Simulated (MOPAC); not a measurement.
Input file for MOPAC: PM6 on MgS+, 2S+1 = 2, a spin state set in the input, which need not be the lowest, a point of a bond scan (R = 2.142 Å). Charge +1.

```
PM6 1SCF PRECISE CHARGE=1 UHF MS=0.5 THREADS=1
MgS

Mg     0.00000000 1     0.00000000 1     0.00000000 1
S      0.00000000 1     0.00000000 1     2.14187800 1
```

Output:

```
*******************************************************************************
 **                                                                           **
 **                              MOPAC v23.2.5                                **
 **                                                                           **
 *******************************************************************************
 ** MOPAC's Digital Object Identifier: https://doi.org/10.5281/zenodo.6511958 **
 **                                                                           **
 ** Please cite the open-source release paper for use of this MOPAC version:  **
 ** J. E. Moussa and J. J. P. Stewart (2026)                                  **
 ** MOPAC: An open-source semiempirical molecular orbital program             **
 ** J. Open Source Softw., 11(119), 8025, https://doi.org/10.21105/joss.08025 **
 *******************************************************************************

                              PM6 CALCULATION RESULTS

 *******************************************************************************
 *  PM6        - The PM6 Hamiltonian to be used
 *  UHF        - UNRESTRICTED HARTREE-FOCK CALCULATION
 *
 *
 *
 *                 CHARGE ON SYSTEM = +1
 *
 *
 *
 *  MS=        - IN MECI, MAGNETIC COMPONENT OF SPIN =  0.5
 *  PRECISE    - TIGHTER CRITERIA TO BE USED
 *  1SCF       - DO 1 SCF AND THEN STOP
 *  THREADS=1  - MULTI-THREADING NOT USED
 *  T=         - A TIME OF 172800.0 SECONDS REQUESTED
 *  DUMP=N     - RESTART FILE WRITTEN EVERY 7200.0 SECONDS REQUESTED
 *******************************************************************************
PM6 1SCF PRECISE CHARGE=1 UHF MS=0.5 THREADS=1
 MgS

   ATOM   CHEMICAL          X               Y               Z
  NUMBER   SYMBOL      (ANGSTROMS)     (ANGSTROMS)     (ANGSTROMS)

     1      Mg          0.00000000  *   0.00000000  *   0.00000000  *
     2       S          0.00000000  *   0.00000000  *   2.14187800  *



          CARTESIAN COORDINATES

    NO.       ATOM           X           Y           Z

     1        Mg          0.0000      0.0000      0.0000
     2         S          0.0000      0.0000      2.1419

 General Reference for PM6:
 "Optimization of Parameters for Semiempirical Methods V: Modification of NDDO Approximations
 and Application to 70 Elements", J. J. P. Stewart, J. Mol. Mod., 13, 1173-1213 (2007)
 URL: https://link.springer.com/article/10.1007/s00894-007-0233-4

           Empirical Formula: Mg S  =     2 atoms



      MOLECULAR POINT GROUP   :   C*v


          UHF CALCULATION, NO. OF ALPHA ELECTRONS =    4
                           NO. OF BETA  ELECTRONS =    3

 -------------------------------------------------------------------------------
 PM6 1SCF PRECISE CHARGE=1 UHF MS=0.5 THREADS=1
 MgS



     1SCF WAS SPECIFIED, SO BFGS WAS NOT USED
     SCF FIELD WAS ACHIEVED


                              PM6 CALCULATION
                                                       MOPAC v23.2.5 Linux




          FINAL HEAT OF FORMATION =        194.88825 KCAL/MOL =     815.41242 KJ/MOL


          COSMO AREA              =         82.52 SQUARE ANGSTROMS
          COSMO VOLUME            =         65.92 CUBIC ANGSTROMS

          IONIZATION POTENTIAL    =         13.947132 EV
          ALPHA SOMO LUMO (EV)    =        -14.004 -5.985
          BETA  SOMO LUMO (EV)    =        -13.947 -5.799
          NO. OF ALPHA ELECTRONS  =          4
          NO. OF BETA  ELECTRONS  =          3
          MOLECULAR WEIGHT        =         56.3650         POINT GROUP:  C*v

          MOLECULAR DIMENSIONS (Angstroms)

            Atom       Atom       Distance
            S     2   Mg     1     2.14188
            S     2   Mg     1     0.00000
           Mg     1    S     2     0.00000


          SCF CALCULATIONS        =          1





   ATOM   CHEMICAL          X               Y               Z
  NUMBER   SYMBOL      (ANGSTROMS)     (ANGSTROMS)     (ANGSTROMS)

     1      Mg          0.00000000  *   0.00000000  *   0.00000000  *
     2       S          0.00000000  *   0.00000000  *   2.14187800  *

                             CARTESIAN COORDINATES

   1   Mg        0.000000000     0.000000000     0.000000000
   2    S        0.000000000     0.000000000     2.141878000


           Empirical Formula: Mg S  =     2 atoms



      MOLECULAR POINT GROUP   :   C*v


          ALPHA EIGENVALUES
 -35.00145 -15.20328 -14.26596 -14.00398  -5.98533  -3.98701  -3.98427  -2.92767
  12.01237  12.35954  12.42323  13.53348  15.06095


           BETA EIGENVALUES
 -25.66749 -15.60015 -13.94713  -5.79899  -5.71741  -5.34953  -4.00302  -3.99560
  -2.68531  10.67218  11.16663  11.30278  12.90574


              NET ATOMIC CHARGES AND DIPOLE CONTRIBUTIONS

  ATOM NO.   TYPE          CHARGE      No. of ELECS.   s-Pop       p-Pop       d-Pop
    1         Mg           0.973529        1.0265     0.97894     0.04753
    2          S           0.026471        5.9735     1.96585     3.08142     0.92626
 DIPOLE           X         Y         Z       TOTAL
 POINT-CHG.     0.000     0.000    -5.579     5.579
 HYBRID        -0.000    -0.000    -0.345     0.345
 SUM           -0.000    -0.000    -5.924     5.924


          ATOMIC ORBITAL ELECTRON POPULATIONS

     Atom    s        px        py        pz      x^2-y^2     xz        z^2       yz        xy
    1 Mg   0.97894   0.01080   0.00688   0.02985
    2  S   1.96585   1.06511   0.99286   1.02344   0.00001   0.92409   0.00190   0.00026   0.00000


                    (SZ)    =    0.500000
                    (S**2)  =    1.690171


          ATOMIC ORBITAL SPIN POPULATIONS

    Atom   Total    s     px     py     pz   x^2-y^2  xz     z^2    yz     xy
         Atomic
    1 Mg -0.1263 -0.131  0.004  0.007 -0.006
    2  S  1.1263  0.013  0.919  0.993  0.124 -0.000 -0.924 -0.000  0.000  0.000

 **********************
 *                    *
 * JOB ENDED NORMALLY *
 *                    *
 **********************




 == MOPAC DONE ==
```

The run finished. Its determinant has ⟨S²⟩ = 1.69, a mixture of spin states.

Cost: about 0.03 core-seconds (a rough figure).
